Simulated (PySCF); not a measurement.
Gas-phase reaction: 2 SnCl4 + H2 = 2 SnHCl3 + 2 Cl

Method: PySCF energies (xtb for GFN2) plus ideal-gas RRHO corrections (1 bar). † marks an energy on the PBE0/def2-TZVP geometry and frequencies; other levels use their own. CCSD(T) freezes the core. Open shells (unrestricted): Cl (multiplicity 2, electronic degeneracy 6); the rest are closed-shell singlets. GFN2 has no spin-polarisation term. Spin-orbit splitting is ignored; it lowers the true energy and changes the entropy of Cl. Sn: scalar-relativistic def2 core potential, no spin-orbit coupling. SnHCl3: computed as isolated molecules; such fragments, hydroxides, amides, oligomers or adducts are transient or little studied in the gas. CCSD(T) isn't extrapolated to the basis-set limit; its ΔH°(298 K) is 489.1 kJ in def2-SVP and 524.2 kJ in def2-TZVPP. The harmonic model lacks anharmonicity and excited electronic states, which grow with temperature; levels with a mode under 35 cm⁻¹ are left out. Soft modes under 120 cm⁻¹ make the harmonic entropy rough for SnCl4, SnHCl3.

ΔH° and ΔS° at 298 K: BLYP/def2-TZVP† 517 kJ, 162 J/K; CCSD(T)/def2-SVP† 489 kJ, 162 J/K; GFN2-xTB 513 kJ, 153 J/K; HF/def2-TZVP† 380 kJ, 162 J/K; PBE/def2-SVP 547 kJ, 159 J/K.

Problem. With the heat capacities included, give log10 K (1 bar) at 500, 600, 800, 1200, 1600 K from BLYP/def2-TZVP†, CCSD(T)/def2-SVP†, GFN2-xTB, HF/def2-TZVP†, PBE/def2-SVP.

Solution. 
| T (K) | BLYP/def2-TZVP† | CCSD(T)/def2-SVP† | GFN2-xTB | HF/def2-TZVP† | PBE/def2-SVP |
|---|---|---|---|---|---|
| 500 | -45.6 | -42.7 | -45.7 | -31.4 | -48.9 |
| 600 | -36.7 | -34.2 | -36.8 | -24.8 | -39.5 |
| 800 | -25.5 | -23.7 | -25.6 | -16.6 | -27.6 |
| 1200 | -14.3 | -13.1 | -14.4 | -8.3 | -15.7 |
| 1600 | -8.7 | -7.8 | -8.8 | -4.2 | -9.8 |
